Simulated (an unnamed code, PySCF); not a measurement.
SnHF₂Br, SMILES [F][SnH]([Br])[F].

Geometry optimised at B3LYP-D3(BJ)/def2-SVP. The structure was generated by enumeration; whether it is a known compound was not checked. The def2 effective core potentials stand for the cores of Sn; spin–orbit coupling is left out.

Vertical ionisation energy (IE) and electron affinity (EA) in eV. Rows of orbital energies are one-electron estimates. Where ΔSCF, EOM or ADC give a negative EA the extra electron is unbound and the value depends on the basis.

| level | IE | EA |
|---|---|---|
| −ε(HOMO), −ε(LUMO), r2SCAN/def2-TZVP (PySCF) | … | … |
| −ε(HOMO), −ε(LUMO), PBE/def2-TZVP (PySCF) | 7.91 | 3.55 |
| ΔSCF, PBE0/def2-SVPD (unnamed code), final states of multiplicity 2 and 2 | 11.71 | 0.88 |
| ΔSCF, PBE/def2-SVPD (unnamed code), final states of multiplicity 2 and 2 | 11.37 | 0.97 |

Fill in the missing entries. (An estimate is asked for; the answer gives what the named calculation found.)


- −ε(HOMO), −ε(LUMO), r2SCAN/def2-TZVP (PySCF), IE: 8.27
- −ε(HOMO), −ε(LUMO), r2SCAN/def2-TZVP (PySCF), EA: 3.35

What vertical singlet–triplet gap does ΔSCF give with PBE0/def2-SVPD (unnamed code) and with PBE/def2-SVPD (unnamed code)? (The exact figures need the calculation; the answer reports its results.)

4.99 and 4.60 eV (triplet above singlet where positive).
